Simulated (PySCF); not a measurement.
Gas-phase reaction: H₃SiGeH₃ + H + 5 SiHCl₂ = GeH₃Cl + 3 H₃SiSiCl₃

Computed with PySCF and rigid-rotor harmonic-oscillator thermochemistry at 1 bar. † marks an energy on the PBE0/def2-TZVP geometry and frequencies. MP2 and CCSD(T) freeze the core. Open shells (unrestricted): H (multiplicity 2), SiHCl₂ (multiplicity 2); the rest are closed-shell singlets. B3LYP is the form with VWN-RPA correlation. Ge: all electrons, no relativistic terms. SiHCl₂, H₃SiSiCl₃: computed as isolated molecules; such fragments, hydroxides, amides, oligomers or adducts are transient or little studied in the gas. MP2 isn't extrapolated to the basis-set limit; its ΔH°(298 K) is -966.4 kJ in def2-SVP and -991.9 kJ in def2-TZVPP. CCSD(T) isn't extrapolated to the basis-set limit. The harmonic model lacks anharmonicity and excited electronic states, which grow with temperature; levels with a mode under 35 cm⁻¹ are left out. Internal rotation in H₃SiGeH₃, H₃SiSiCl₃ is treated as a harmonic vibration of one conformer, which makes the entropy rough.

ΔH° and ΔS° at 298 K: B3LYP/def2-TZVP† -907 kJ, -497 J/K; CCSD(T)/def2-SVP† -969 kJ, -497 J/K; MP2/def2-TZVPP† -992 kJ, -497 J/K.

Q: With the heat capacities included, give log10 K (1 bar) at 500, 600, 800, 1800, 2500 K from B3LYP/def2-TZVP†, CCSD(T)/def2-SVP†, MP2/def2-TZVPP†.

A: 
```tsv
T (K)	B3LYP/def2-TZVP†	CCSD(T)/def2-SVP†	MP2/def2-TZVPP†
500	68.9	75.3	77.8
600	53.2	58.6	60.6
800	33.6	37.7	39.2
1800	1.5	3.3	4.0
2500	-5.4	-4.1	-3.7
```
